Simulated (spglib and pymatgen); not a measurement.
## Sc(VGa2)2: one structure

This cell was written in a non-standard basis with a shifted origin.

```xyz
7
Lattice="0.0000 0.0000 5.1488 -3.2272 -3.2272 2.5744 6.4543 0.0000 -5.1488" Properties=species:S:1:pos:R:3 pbc="T T T"
Ga     0.7386    -1.6335     1.4449
Ga     3.9657    -0.9769    -1.1295
Ga     3.3091    -1.6335     1.4449
Ga     0.0819    -0.9769     4.0193
Sc     2.0238    -2.9188    -1.1295
V     -1.2033    -2.9188     2.7321
V     -1.2033    -2.9188     5.3065
```

Q: What is the symmetry of this crystal? Give space group, standard cell and sites.

A: Tetragonal, point group 4/mmm, Pearson symbol tI14; the primitive cell holds 7 atoms. Sites, in one of the equivalent choices of origin:

Space group I4/mmm (No. 139); a = b = 6.4543 Å, c = 5.1488 Å, α = β = γ = 90.00°

| atom | site | symmetry | x | y | z |
|---|---|---|---|---|---|
| Sc | 2a | 4/mmm | 0.0000 | 0.0000 | 0.0000 |
| V | 4d | -4m2 | 0.0000 | 0.5000 | 0.2500 |
| Ga | 8h | m.2m | 0.3009 | 0.3009 | 0.0000 |

Structure: Materials Project mp-1025365, relaxed with DFT. (spglib and pymatgen; tolerance 0.01 Å.)
